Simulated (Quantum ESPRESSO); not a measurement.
# Quadrupole interaction in K₂LiAsF₆ (changed cell)

```xyz
10
Lattice="0.0000 4.1724 4.1724 4.1724 0.0000 4.1724 4.1724 4.1724 0.0000" Properties=species:S:1:pos:R:3 pbc="T T T"
K      6.2586     6.2586     6.2586
K      2.0862     2.0862     2.0862
Li     4.1724     4.1724     4.1724
As     0.0000     0.0000     0.0000
F      2.0323     4.1724     4.1724
F      6.3125     4.1724     4.1724
F      4.1724     2.0323     4.1724
F      4.1724     6.3125     4.1724
F      4.1724     4.1724     2.0323
F      4.1724     4.1724     6.3125
```
The cell was made here from a computed Materials Project entry: F5 and its equivalents moved by 0.04 Å along (-1.00, 0.00, 0.00), space group kept. The parent is K2LiAsF6 in Fm-3m; whether this form has been observed was not checked. Stability against distortions was not tested.

Principal values are ordered |Vxx| ≤ |Vyy| ≤ |Vzz|, η = (Vxx − Vyy)/Vzz, and C_Q = eQVzz/h is given by its size. Cores are frozen. Against all-electron runs on small test molecules, this scheme's |Vzz| missed by −6 to +4 % (−29 % in KF) on F.

Quadrupole moments taken as inputs (sizes, barn, from the tables of PySCF and pymatgen): ³⁹K 0.0585, ⁷Li 0.0401, ⁷⁵As 0.314.

Task: What do the calculations give at each independent site (field gradients by the PAW reconstruction of the field gradient on a scalar-relativistic PBE ground state (a modified build of Quantum ESPRESSO, JTH datasets), 22.5 Ha, k-mesh 5×5×5 through Γ)?

Result: 
```
site                         site symmetry  Vzz (a.u.)   η_Q  ∣C_Q∣ (MHz)
---------------------------  -------------  ----------  ----  -----------
K (atoms 1, 2)                        -43m           0     –      0 (³⁹K)
Li (atom 3)                           m-3m           0     –      0 (⁷Li)
As (atom 4)                           m-3m           0     –     0 (⁷⁵As)
F (atoms 5, 6, 7, 8, 9, 10)            4mm       0.784  0.00            –
```
